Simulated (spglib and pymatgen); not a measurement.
## Ba2MnReO6: one structure

```
Ba2MnReO6
1.0
    0.00000     4.14428     4.14428
    4.14428     0.00000     4.14428
    4.14428     4.14428     0.00000
Ba Mn Re O
2 1 1 6
Direct
  0.25000   0.25000   0.25000
  0.75000   0.75000   0.75000
  0.00000   0.00000   0.00000
  0.50000   0.50000   0.50000
  0.73510   0.26490   0.73510
  0.26490   0.73510   0.26490
  0.73510   0.26490   0.26490
  0.26490   0.73510   0.73510
  0.73510   0.73510   0.26490
  0.26490   0.26490   0.73510
```

Compute the reciprocal basis b1, b2, b3 (a_i·b_j = 2π δ_ij).

rows in 1/Å:
```
-0.7581   0.7581   0.7581
 0.7581  -0.7581   0.7581
 0.7581   0.7581  -0.7581
```

Zone volume 1.742 Å⁻³.

How many irreducible k-points remain of a Γ-centred 5×5×5 mesh, with time reversal?

10 of 125.

The structure is the DFT-relaxed one (GGA, GGA+U or r2SCAN) of Materials Project entry mp-20813. (spglib and pymatgen; tolerance 0.01 Å.)
